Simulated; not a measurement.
## Mg on Au(111): change of the work function

How does Mg on the fcc site change the work function of Au(111) as the layer fills?

Main program and level: unnamed code; plane-wave DFT, PBE, built-in PAW.

**1. The starting structure**

The cell holds 4 atoms: 4 Au. Its edges and angles: a = 2.885 Å, b = 2.885 Å, c = 25.067 Å, α = 90.0°, β = 90.0°, γ = 60.0°. Vacuum lies along c.

Structure file:

```cif
data_structure
_symmetry_space_group_name_H-M 'P 1'
_symmetry_Int_Tables_number 1
_cell_length_a 2.8850
_cell_length_b 2.8850
_cell_length_c 25.0668
_cell_angle_alpha 90.000
_cell_angle_beta 90.000
_cell_angle_gamma 60.000
_cell_volume 180.68
loop_
_atom_site_label
_atom_site_type_symbol
_atom_site_fract_x
_atom_site_fract_y
_atom_site_fract_z
_atom_site_occupancy
Au1 Au 0.00000 0.00000 0.35904 1
Au2 Au 0.33333 0.33333 0.45301 1
Au3 Au 0.66667 0.66667 0.54699 1
Au4 Au 0.00000 0.00000 0.64096 1
```

**2. The clean slab**

The bare slab comes first, as the zero from which every change is counted. The two lowest layers are held at bulk places and the upper ones relax. The dipole correction removes the false field that a one-sided slab makes across the periodic vacuum, so each face gets a flat vacuum level of its own.

input.yaml

```yaml
crystal:
  lattice:
    - [2.8849956672, 0.0, 0.0]
    - [1.4424978336, 2.4984795376, 0.0]
    - [0.0, 0.0, 25.0667672949]
  atoms:
    - { symbol: Au, position: [0.0, 0.0, 0.3590411118] }
    - { symbol: Au, position: [0.3333333333, 0.3333333333, 0.4530137039] }
    - { symbol: Au, position: [0.6666666667, 0.6666666667, 0.5469862961] }
    - { symbol: Au, position: [0.0, 0.0, 0.6409588882] }
kpoints:
  mp_grid: { grid: [12, 12, 1] }
hamiltonian:
  xc: pbe
scf:
  occupations: { method: fermi_dirac, width: 0.1 }
  convergence: { dr2_threshold: 1.0e-08 }
efield:
  axis: 3
  dipole_correction: true
  ramp_position: 0.97
  ramp_width: 0.06
relax:
  f_tol: 0.02
  max_steps: 60
  constraints: [{ sites: [0, 1] }]
output:
  write_potential: true
  write_density: true
  volumetric_format: npy
```

On the command line:

```sh
$ dft run input.yaml --threads 4 --pin off --max-ram 16384MiB --backend cpu --events-out ev --progress --plain --runs-dir out
```

Numbers of over 12 decimals in the logs are rounded to 6 here.

The program printed:

```text
Engine: dft, aarch64-unknown-linux-gnu
Pseudopotentials: kind: paw
Pseudopotential: Au, paw, valence charge 19, recommended cutoff 420 eV (normal), Au.paw
Functional definition: PBE
  parameter kappa = 0.804
  parameter beta = 0.066725
  exchange = pbe_x(kappa = kappa, mu = beta*pi^2/3)
  correlation = pbe_c(beta = beta)
Crystal: 4 atoms, lattice volume = 180.684 Å³
Basis set: ecut = 420 eV, 3551 PW (Γ), exchange–correlation on 40×40×360 points (8 copies of the dense FFT grid, shifted against one another)
Bands: 46, of which v1, the nominal top of the filled ones, is band 38 counted from 1 (37 counted from 0)
Symmetry: 6 space group operations
k-points: 19 of 144 (time reversal used)
Non-local potential: Au, projectors of the file, l = 0: 3, l = 1: 2, l = 2: 2, l = 3: 1
PAW form: soft (Blöchl's): semilocal exchange-correlation on the pseudo side does not see the compensation charge
PAW one-centre angular grid: Au, 590 points (default); XC on 64 Gauss nodes
Initial density: superposition of atomic densities (neutral atoms: chi_scale 0, normalization atom), corrected by the library's trained network
Initial wavefunctions: pseudopotential atomic-orbital guess
Functional: x = pbe(κ = 0.804, μ = 0.219515), c = pbe(β = 0.066725)
SCF iter   1: F=—  HF=-52596.643584 eV  |F-HF|=—  |Δ(HF+E_count)|=         —  Δρ=2.65e-3  dr2=1.90e-1  ethr=1.77e-3  p=0.000 e·Å  D=2.37e-14 V/Å  ΔV_dip=-0.00 eV  dr2_dipole=3.35e-8  V_vac-E_F(+/−)=4.66/4.66 eV  ⟨swp⟩=8.5  Hψ=3805  notcnv=0  defer=13
efield: sawtooth ramp at fractional position 0.9700 (set: `efield.ramp_position`, or a place that a band, a saddle search or an elastic batch's reference lends), width 0.0600; the density the first Hamiltonian is built on has a dipole p = 0.000 e·Å; the dipole correction subtracts the counter field D = 2.37e-14 V/Å, which shifts the + side's vacuum level by -0.00 eV against the − side's; the planar-averaged density in the ramp window peaks in size at 8.1e-6 e/Å³
preconditioner: auto → LDOS  [metal: Δε(μ)=0.172 eV  Ē_g=9.110 eV  σ=0.100 eV  W_gap=0.38  n_scr=18 (ndim 8)  ℏωp=18.3 eV  f_vac=0.579  D(μ)=1.84/eV (n_scr^D=10)  β→1.0]
SCF iter   2: F=—  HF=-52596.644385 eV  |F-HF|=—  |Δ(HF+E_count)|=   8.01e-4  Δρ=2.54e-3  dr2=2.99e-2  ethr=2.50e-4  p=-0.000 e·Å  D=-4.26e-5 V/Å  ΔV_dip=0.00 eV  dr2_dipole=1.06e-8  V_vac-E_F(+/−)=5.15/5.15 eV  ⟨swp⟩=2.2  Hψ=1469  notcnv=0  defer=30
SCF iter   3: F=—  HF=-52596.638968 eV  |F-HF|=—  |Δ(HF+E_count)|=   5.42e-3  Δρ=5.04e-4  dr2=1.80e-3  ethr=3.94e-5  p=-0.000 e·Å  D=-1.46e-5 V/Å  ΔV_dip=0.00 eV  dr2_dipole=1.40e-8  V_vac-E_F(+/−)=5.06/5.05 eV  ⟨swp⟩=2.0  Hψ=1309  notcnv=0  defer=30
SCF iter   4: F=—  HF=-52596.638909 eV  |F-HF|=—  |Δ(HF+E_count)|=   5.84e-5  Δρ=2.39e-4  dr2=4.64e-4  ethr=2.37e-6  p=-0.000 e·Å  D=-5.95e-6 V/Å  ΔV_dip=0.00 eV  dr2_dipole=7.80e-11  V_vac-E_F(+/−)=5.08/5.08 eV  ⟨swp⟩=2.3  Hψ=1444  notcnv=0  defer=30
SCF iter   5: F=—  HF=-52596.638839 eV  |F-HF|=—  |Δ(HF+E_count)|=   7.03e-5  Δρ=6.27e-5  dr2=1.28e-5  ethr=6.10e-7  p=-0.000 e·Å  D=-2.82e-6 V/Å  ΔV_dip=0.00 eV  dr2_dipole=2.92e-11  V_vac-E_F(+/−)=5.09/5.09 eV  ⟨swp⟩=2.1  Hψ=1264  notcnv=0  defer=30
SCF iter   6: F=—  HF=-52596.638844 eV  |F-HF|=—  |Δ(HF+E_count)|=   5.10e-6  Δρ=1.93e-5  dr2=5.64e-7  ethr=1.69e-8  p=-0.000 e·Å  D=-1.44e-6 V/Å  ΔV_dip=0.00 eV  dr2_dipole=5.84e-11  V_vac-E_F(+/−)=5.09/5.09 eV  ⟨swp⟩=3.1  Hψ=1625  notcnv=0  defer=30
SCF iter   7: F=—  HF=-52596.638889 eV  |F-HF|=—  |Δ(HF+E_count)|=   4.47e-5  Δρ=6.30e-6  dr2=5.34e-8  ethr=7.43e-10  p=-0.000 e·Å  D=-6.30e-7 V/Å  ΔV_dip=0.00 eV  dr2_dipole=1.48e-11  V_vac-E_F(+/−)=5.09/5.09 eV  ⟨swp⟩=2.1  Hψ=1289  notcnv=0  defer=30
SCF iter   8: F=-52596.638889 eV  HF=-52596.638889 eV  |F-HF|=8.84e-9  |Δ(HF+E_count)|=   2.57e-7  Δρ=1.33e-6  dr2=2.77e-9  ethr=1.32e-11  p=-0.000 e·Å  D=-8.92e-8 V/Å  ΔV_dip=0.00 eV  dr2_dipole=6.00e-13  V_vac-E_F(+/−)=5.09/5.09 eV  ⟨swp⟩=10.5  Hψ=6252  notcnv=0
SCF 1 converged in 8 iterations: F = -52596.638889 eV  dr2 = 2.77e-9
  greatest PAW one-centre occupation: 1.000 electrons in one spin orbital (limit 2), on the Au atom at site 0 (counted from 0), in its partial waves of l = 0
relax step   1: F+E_penalty+E_count = -52596.63888925 eV  Δ(F+E_penalty+E_count) = +0.000e0 eV  max|allowed force component| = 4.529e-1 eV/Å  Δτ_max = 0.0000 Å  (8 SCF iters, accepted)
Initial density: handed on by an earlier stage of this run
Initial wavefunctions: those handed on with the density
iter 1 solved again at ethr=6.60e-5 eV; its pass at ethr=3.10e-3 eV (dr2=5.02e-2 eV) is discarded
SCF iter   1: F=—  HF=-52596.690389 eV  |F-HF|=—  |Δ(HF+E_count)|=         —  Δρ=5.26e-3  dr2=5.37e-2  ethr=6.60e-5  p=0.000 e·Å  D=2.11e-6 V/Å  ΔV_dip=-0.00 eV  dr2_dipole=6.16e-4  V_vac-E_F(+/−)=5.11/5.11 eV  ⟨swp⟩=2.0  Hψ=3735  notcnv=0  defer=19
efield: sawtooth ramp at fractional position 0.9700 (set: `efield.ramp_position`, or a place that a band, a saddle search or an elastic batch's reference lends), width 0.0600; the density the first Hamiltonian is built on has a dipole p = 0.000 e·Å; the dipole correction subtracts the counter field D = 2.11e-6 V/Å, which shifts the + side's vacuum level by -0.00 eV against the − side's; the planar-averaged density in the ramp window peaks in size at 1.2e-5 e/Å³
preconditioner: auto → LDOS  [metal: Δε(μ)=0.042 eV  Ē_g=9.104 eV  σ=0.100 eV  W_gap=0.10  n_scr=18 (ndim 8)  ℏωp=18.3 eV  f_vac=0.572  D(μ)=2.06/eV (n_scr^D=10)  β→1.0]
SCF iter   2: F=—  HF=-52596.694778 eV  |F-HF|=—  |Δ(HF+E_count)|=   4.39e-3  Δρ=3.93e-3  dr2=9.20e-2  ethr=6.60e-5  p=0.004 e·Å  D=3.99e-3 V/Å  ΔV_dip=-0.10 eV  dr2_dipole=1.25e-2  V_vac-E_F(+/−)=4.99/5.09 eV  ⟨swp⟩=2.4  Hψ=1486  notcnv=0  defer=19
SCF iter   3: F=—  HF=-52596.676926 eV  |F-HF|=—  |Δ(HF+E_count)|=   1.79e-2  Δρ=6.43e-4  dr2=3.08e-3  ethr=6.60e-5  p=-0.002 e·Å  D=-1.74e-3 V/Å  ΔV_dip=0.04 eV  dr2_dipole=9.43e-4  V_vac-E_F(+/−)=5.14/5.10 eV  ⟨swp⟩=2.1  Hψ=1442  notcnv=0  defer=19
SCF iter   4: F=—  HF=-52596.676902 eV  |F-HF|=—  |Δ(HF+E_count)|=   2.43e-5  Δρ=3.74e-4  dr2=7.20e-4  ethr=4.05e-6  p=-0.002 e·Å  D=-2.42e-3 V/Å  ΔV_dip=0.06 eV  dr2_dipole=5.96e-5  V_vac-E_F(+/−)=5.15/5.09 eV  ⟨swp⟩=2.1  Hψ=1311  notcnv=0  defer=22
SCF iter   5: F=—  HF=-52596.676753 eV  |F-HF|=—  |Δ(HF+E_count)|=   1.49e-4  Δρ=7.00e-5  dr2=3.56e-5  ethr=9.47e-7  p=-0.003 e·Å  D=-3.00e-3 V/Å  ΔV_dip=0.08 eV  dr2_dipole=5.36e-6  V_vac-E_F(+/−)=5.17/5.09 eV  ⟨swp⟩=2.1  Hψ=1300  notcnv=0  defer=22
[...]
efield: sawtooth ramp at fractional position 0.9700 (set: `efield.ramp_position`, or a place that a band, a saddle search or an elastic batch's reference lends), width 0.0600; the density the first Hamiltonian is built on has a dipole p = -0.003 e·Å; the dipole correction subtracts the counter field D = -2.99e-3 V/Å, which shifts the + side's vacuum level by +0.08 eV against the − side's; the planar-averaged density in the ramp window peaks in size at 1.1e-5 e/Å³
preconditioner: auto → LDOS  [metal: Δε(μ)=0.030 eV  Ē_g=9.090 eV  σ=0.100 eV  W_gap=0.07  n_scr=18 (ndim 8)  ℏωp=18.3 eV  f_vac=0.571  D(μ)=2.08/eV (n_scr^D=10)  β→1.0]
SCF iter   2: F=—  HF=-52596.680183 eV  |F-HF|=—  |Δ(HF+E_count)|=   3.19e-5  Δρ=1.03e-3  dr2=4.91e-3  ethr=7.51e-6  p=-0.001 e·Å  D=-1.07e-3 V/Å  ΔV_dip=0.03 eV  dr2_dipole=1.07e-3  V_vac-E_F(+/−)=5.12/5.09 eV  ⟨swp⟩=2.3  Hψ=1669  notcnv=0  defer=32
SCF iter   3: F=—  HF=-52596.679185 eV  |F-HF|=—  |Δ(HF+E_count)|=   9.98e-4  Δρ=1.75e-4  dr2=8.20e-5  ethr=6.46e-6  p=-0.003 e·Å  D=-2.60e-3 V/Å  ΔV_dip=0.07 eV  dr2_dipole=9.63e-6  V_vac-E_F(+/−)=5.16/5.09 eV  ⟨swp⟩=2.0  Hψ=1319  notcnv=0  defer=32
SCF iter   4: F=—  HF=-52596.679167 eV  |F-HF|=—  |Δ(HF+E_count)|=   1.78e-5  Δρ=6.40e-5  dr2=1.93e-5  ethr=1.08e-7  p=-0.003 e·Å  D=-2.59e-3 V/Å  ΔV_dip=0.06 eV  dr2_dipole=7.14e-6  V_vac-E_F(+/−)=5.15/5.09 eV  ⟨swp⟩=3.1  Hψ=1610  notcnv=0  defer=32
SCF iter   5: F=—  HF=-52596.679194 eV  |F-HF|=—  |Δ(HF+E_count)|=   2.68e-5  Δρ=3.22e-5  dr2=5.78e-6  ethr=2.54e-8  p=-0.003 e·Å  D=-2.71e-3 V/Å  ΔV_dip=0.07 eV  dr2_dipole=1.92e-6  V_vac-E_F(+/−)=5.16/5.09 eV  ⟨swp⟩=2.3  Hψ=1097  notcnv=0  defer=32
SCF iter   6: F=—  HF=-52596.679242 eV  |F-HF|=—  |Δ(HF+E_count)|=   4.82e-5  Δρ=7.79e-6  dr2=3.31e-7  ethr=7.61e-9  p=-0.003 e·Å  D=-2.76e-3 V/Å  ΔV_dip=0.07 eV  dr2_dipole=1.31e-7  V_vac-E_F(+/−)=5.16/5.09 eV  ⟨swp⟩=2.6  Hψ=1366  notcnv=0  defer=32
SCF iter   7: F=-52596.679242 eV  HF=-52596.679242 eV  |F-HF|=2.74e-8  |Δ(HF+E_count)|=   1.23e-9  Δρ=2.02e-6  dr2=8.87e-9  ethr=1.32e-11  p=-0.003 e·Å  D=-2.78e-3 V/Å  ΔV_dip=0.07 eV  dr2_dipole=7.36e-10  V_vac-E_F(+/−)=5.16/5.09 eV  ⟨swp⟩=8.9  Hψ=6680  notcnv=0
SCF 3 converged in 7 iterations: F = -52596.679242 eV  dr2 = 8.87e-9
relax step   3: F+E_penalty+E_count = -52596.67924179 eV  Δ(F+E_penalty+E_count) = -2.442e-3 eV  max|allowed force component| = 3.338e-2 eV/Å  Δτ_max = 0.0445 Å  (7 SCF iters, accepted)
SCF iter   1: F=—  HF=-52596.679325 eV  |F-HF|=—  |Δ(HF+E_count)|=         —  Δρ=2.15e-4  dr2=1.30e-4  ethr=1.62e-6  p=-0.003 e·Å  D=-2.78e-3 V/Å  ΔV_dip=0.07 eV  dr2_dipole=2.24e-5  V_vac-E_F(+/−)=5.16/5.09 eV  ⟨swp⟩=3.0  Hψ=1833  notcnv=0  defer=33
efield: sawtooth ramp at fractional position 0.9700 (set: `efield.ramp_position`, or a place that a band, a saddle search or an elastic batch's reference lends), width 0.0600; the density the first Hamiltonian is built on has a dipole p = -0.003 e·Å; the dipole correction subtracts the counter field D = -2.78e-3 V/Å, which shifts the + side's vacuum level by +0.07 eV against the − side's; the planar-averaged density in the ramp window peaks in size at 1.2e-5 e/Å³
preconditioner: auto → LDOS  [metal: Δε(μ)=0.025 eV  Ē_g=9.092 eV  σ=0.100 eV  W_gap=0.06  n_scr=18 (ndim 8)  ℏωp=18.3 eV  f_vac=0.571  D(μ)=2.08/eV (n_scr^D=10)  β→1.0]
SCF iter   2: F=—  HF=-52596.679299 eV  |F-HF|=—  |Δ(HF+E_count)|=   2.61e-5  Δρ=1.39e-4  dr2=8.08e-5  ethr=1.71e-7  p=-0.003 e·Å  D=-3.01e-3 V/Å  ΔV_dip=0.08 eV  dr2_dipole=1.09e-5  V_vac-E_F(+/−)=5.17/5.09 eV  ⟨swp⟩=2.6  Hψ=1757  notcnv=0  defer=33
SCF iter   3: F=—  HF=-52596.679293 eV  |F-HF|=—  |Δ(HF+E_count)|=   5.89e-6  Δρ=2.59e-5  dr2=1.41e-6  ethr=1.06e-7  p=-0.003 e·Å  D=-2.83e-3 V/Å  ΔV_dip=0.07 eV  dr2_dipole=1.27e-7  V_vac-E_F(+/−)=5.16/5.09 eV  ⟨swp⟩=2.0  Hψ=1266  notcnv=0  defer=33
SCF iter   4: F=—  HF=-52596.679345 eV  |F-HF|=—  |Δ(HF+E_count)|=   5.24e-5  Δρ=7.47e-6  dr2=1.30e-7  ethr=1.86e-9  p=-0.003 e·Å  D=-2.85e-3 V/Å  ΔV_dip=0.07 eV  dr2_dipole=3.26e-9  V_vac-E_F(+/−)=5.16/5.09 eV  ⟨swp⟩=2.8  Hψ=1607  notcnv=0  defer=33
SCF iter   5: F=-52596.679345 eV  HF=-52596.679345 eV  |F-HF|=1.63e-8  |Δ(HF+E_count)|=   1.80e-9  Δρ=1.58e-6  dr2=5.83e-9  ethr=1.32e-11  p=-0.003 e·Å  D=-2.84e-3 V/Å  ΔV_dip=0.07 eV  dr2_dipole=1.44e-10  V_vac-E_F(+/−)=5.16/5.09 eV  ⟨swp⟩=8.5  Hψ=6508  notcnv=0
SCF 4 converged in 5 iterations: F = -52596.679345 eV  dr2 = 5.83e-9
relax step   4: F+E_penalty+E_count = -52596.67934504 eV  Δ(F+E_penalty+E_count) = -1.032e-4 eV  max|allowed force component| = 3.321e-4 eV/Å  Δτ_max = 0.0072 Å  (5 SCF iters, accepted)
NSCF: frozen V_eff on 19 k-points
the band table was solved once a step of the walk had ended and its energy, with any forces and stress, was formed, with the checks that follow a solve (4848 applications of the Hamiltonian). They found nothing against the state; the energy, forces and stress were not computed again (output.eigenvalues in the input reference)
WARN: The input density's exchange-correlation potential varies sharply where the density is thin. Do not read a vacuum level from v_tot or v_xc, or from such a field of the output density. On a cell that repeats whose density bears no net charge and no dipole along the vacuum's axis use v_es (v_loc + v_h of the components); under efield.dipole_correction with no amplitude use v_es + v_field, which holds any external [...]
SCF converged after 5 iterations
Free energy (F): -52596.679345 eV
Harris-Foulkes:  -52596.679345 eV  (|F-HF|=1.63e-8)
Internal energy: -52596.616976 eV  (E = F + TS)
E sigma→0 (E₀):  -52596.648161 eV
Entropy (-TS):   -0.062369 eV (-15.592 meV/atom)
Fermi energy:    4.576791 eV
Dipole field:    D = -0.002861 V/Å  (p = -0.002856 e·Å, saw-weighted, corrected)
Work function:   Φ+ = 5.1611 eV   Φ− = 5.0894 eV
Levels:          The Fermi level and band energies are counted from a zero that moves with the ramp; work functions are not
--- Per-component energies (eV) ---
  E_band       = -2028.269013
  E_kinetic    = 2417.174752
  E_local      = -123812.545826  (includes V_loc(G=0)·N_el)
  E_nonlocal   = 297.482365
  E_hartree    = 60807.441548
  E_xc         = -909.996381
  E_vxc        = -1098.008811  (∫ρ·V_xc dr)
  E_paw        = -38827.364877  (= ΣΔE_a)
  E_vpaw       = -1447.265217  (= ΣTr[D̂ρ^β])
  E_aug_tail   = 0.005791  (compensation charges beyond the density's cutoff)
  E_efield     = 0.000004  (sawtooth field / dipole correction)
  E_vefield    = 0.016680  (∫n·V_field dr)
  E_ewald      = 47431.185648
  E_smearing   = -0.062369  (= −TS)
  E_closure    = 0.000000  (closes the sum)
  Σ components = -52596.679345   (vs F -52596.679345, Δ=0.00e0)
--- Forces (eV/Å), atoms counted from 1 ---
  atom   1  Au    -0.00000000     0.00000000    -0.46100368
  atom   2  Au     0.00000000    -0.00000000     0.46099689
  atom   3  Au     0.00000000    -0.00000000    -0.00028474
  atom   4  Au     0.00000000    -0.00000000     0.00033215
  max |Σ_I F_I| component: 4.06e-5 eV/Å
--- Band table (eV; the first three rows and the last of 19) ---
  k-point 0: bands = [... 34 lower, 1.7691, 2.2535, 2.2535, 2.5120, 2.5120, 3.2454, 4.5875, 8.8871, ... 4 higher]
  k-point 1: bands = [... 34 lower, 1.7913, 1.9875, 2.2470, 2.3346, 2.5176, 3.6533, 5.1813, 8.9999, ... 4 higher]
  k-point 2: bands = [... 34 lower, 1.7371, 1.7451, 2.2250, 2.5297, 2.6213, 4.3338, 6.3960, 9.3547, ... 4 higher]
  k-point 18: bands = [... 34 lower, 2.3516, 2.3787, 7.4935, 7.5162, 7.5524, 8.1112, 9.4211, 9.4522, ... 4 higher]
--- Relaxed structure (4 steps of the walk, 4 accepted, 0 SCFs on fresh bases) ---
  F+E_penalty+E_count = -52596.67934504 eV   max|allowed force component| = 3.321e-4 eV/Å
  atoms:
    - { symbol: Au, position: [0.0, 0.0, 0.359041] }
    - { symbol: Au, position: [0.333333, 0.333333, 0.453014] }
    - { symbol: Au, position: [0.666667, 0.666667, 0.550234] }
    - { symbol: Au, position: [1.4451660324752276e-17, 0, 0.649948] }
```

The job ended after 15 s (4 threads of Arm Neoverse V1, shared host; peak memory 0.51 GiB; 56 s of CPU time).

Step by step:

| step | energy less that of the first step (eV) | largest force component (eV/Å) |
| --- | --- | --- |
| 1 | 0.0000 | 0.4529 |
| 2 | -0.0379 | 0.1601 |
| 3 | -0.0404 | 0.0334 |
| 4 | -0.0405 | 0.0003 |

Forces are held to the 6 operations that the run works with; a distortion that breaks them can't arise in this run.

The atoms that moved most (Å):

| atom | dx | dy | dz | length |
| --- | --- | --- | --- | --- |
| Au4 | 0.000 | 0.000 | 0.225 | 0.225 |
| Au3 | 0.000 | 0.000 | 0.081 | 0.081 |

The relaxed structure:

```xyz
4
Lattice="2.8850 0.0000 0.0000 1.4425 2.4985 0.0000 0.0000 0.0000 25.0668" Properties=species:S:1:pos:R:3
Au    0.0000    0.0000    9.0000
Au    1.4425    0.8328   11.3556
Au    2.8850    1.6657   13.7926
Au    0.0000    0.0000   16.2921
```

This step gave:

```
energy at zero smearing        : -52596.6482 eV
work function, upper face      : 5.161 eV
work function, lower face      : 5.089 eV
dipole along the normal        : -0.002856 e·Å
step between the vacuum levels : 0.07171 eV
```

Running mean over 2.356 Å of the planar mean; the ramp of the sawtooth is left out. Electron's electrostatic potential energy less the Fermi level against z:

| z (Å) | electron's electrostatic potential energy less the Fermi level (eV) |
| --- | --- |
| 3.5 | 5.09 |
| 4.0 | 5.09 |
| 4.5 | 5.09 |
| 5.0 | 5.09 |
| 5.5 | 5.07 |
| 6.0 | 5.03 |
| 6.5 | 4.84 |
| 7.0 | 4.02 |
| 7.5 | 1.06 |
| 8.0 | -3.47 |
| 8.5 | -7.10 |
| 9.0 | -8.30 |
| 9.5 | -8.57 |
| 10.0 | -8.66 |
| 10.5 | -8.70 |
| 11.0 | -8.73 |
| 11.5 | -8.66 |
| 12.0 | -8.28 |
| 12.5 | -8.00 |
| 13.0 | -8.13 |
| 13.5 | -8.52 |
| 14.0 | -8.47 |
| 14.5 | -7.78 |
| 15.0 | -7.31 |
| 15.5 | -7.54 |
| 16.0 | -8.13 |
| 16.5 | -7.87 |
| 17.0 | -5.77 |
| 17.5 | -1.46 |
| 18.0 | 2.69 |
| 18.5 | 4.60 |
| 19.0 | 5.02 |
| 19.5 | 5.13 |
| 20.0 | 5.15 |
| 20.5 | 5.16 |
| 21.0 | 5.16 |
| 21.5 | 5.16 |
| 22.0 | 5.16 |

The relaxation took 4 steps and lowered the energy by 0.040 eV; the largest force on the free atoms ends at 3.3e-4 eV/Å.

The work function of the upper face is 5.16 eV.

(Part 1 of 4 ends here.)

[Logs are printed without paths, hosts, clocks, repeated set-up lines and the standing remarks that a program may print on its own settings, such as how far it seeks lower states.]

[Hosts, paths, dates, database ids (printed as entryN), source tags and the programs' standing remarks are cut or masked in the printed files.]

[Maps of the electrostatic potential energy from the program leave out the sawtooth potential of an applied field or a dipole correction, so their vacuum need not be flat; planar profiles and work functions include it.]
